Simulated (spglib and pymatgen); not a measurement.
Space group P-62m (No. 189); a = b = 10.284 Å, c = 4.901 Å, α = β = 90.00°, γ = 120.00°

| atom | site | symmetry | x | y | z |
|---|---|---|---|---|---|
| Lu | 3g | m2m | 0.2067 | 0.2067 | 0.5000 |
| Lu | 6j | m.. | 0.2692 | 0.4546 | 0.0000 |
| Lu | 3g | m2m | 0.5687 | 0.5687 | 0.5000 |
| Mn | 3f | m2m | 0.0000 | 0.1532 | 0.0000 |
| Mn | 2d | -6.. | 0.3333 | 0.6667 | 0.5000 |
| C | 3f | m2m | 0.0000 | 0.3267 | 0.0000 |
| C | 3f | m2m | 0.2055 | 0.2055 | 0.0000 |
| C | 3f | m2m | 0.0000 | 0.4585 | 0.0000 |
| C | 6k | m.. | 0.2817 | 0.4730 | 0.5000 |

Problem. Compute the powder pattern for Cu Kα radiation (λ = 1.54184 Å).

Solution. Simulated powder pattern, Cu Kα, λ = 1.54184 Å (kinematic, ideal powder, no thermal factors, no anomalous dispersion; the 30 strongest lines at most, above 1 %, up to 2θ = 90°):

| 2θ (°) | I/Imax (%) | hkl |
|---|---|---|
| 25.10 | 4.9 | (1 1 -2 1) |
| 26.48 | 9.1 | (2 1 -3 0) |
| 27.06 | 12 | (2 0 -2 1) |
| 32.26 | 100 | (2 1 -3 1) |
| 34.90 | 14 | (2 2 -4 0) |
| 35.35 | 9.1 | (3 0 -3 1) |
| 36.37 | 27 | (3 1 -4 0) |
| 36.68 | 29 | (0002) |
| 40.52 | 8.2 | (4 0 -4 0) |
| 45.80 | 4.4 | (2 1 -3 2) |
| 46.74 | 3.6 | (4 1 -5 0) |
| 51.29 | 5.2 | (5 0 -5 0) |
| 51.52 | 9.2 | (2 2 -4 2) |
| 52.61 | 18 | (3 1 -4 2) |
| 53.46 | 5.4 | (3 3 -6 0) |
| 54.84 | 4.0 | (5 0 -5 1) |
| 55.79 | 6.5 | (4 0 -4 2) |
| 56.92 | 8.1 | (3 3 -6 1) |
| 57.93 | 3.5 | (4 2 -6 1) |
| 60.93 | 11 | (5 1 -6 1) |
| 63.28 | 15 | (2 1 -3 3) |
| 64.70 | 5.2 | (5 0 -5 2) |
| 66.58 | 5.5 | (3 3 -6 2) |
| 66.67 | 4.6 | (4 3 -7 1) |
| 72.18 | 4.0 | (6 1 -7 1) |
| 77.25 | 4.1 | (6 2 -8 0) |
| 84.47 | 3.3 | (7 1 -8 1) |
| 84.84 | 4.7 | (5 1 -6 3) |
| 88.70 | 5.9 | (6 2 -8 2) |
| 89.24 | 4.2 | (3 1 -4 4) |

Structure: Materials Project mp-1211114, relaxed with DFT. Analysis: spglib and pymatgen, 0.01 Å.
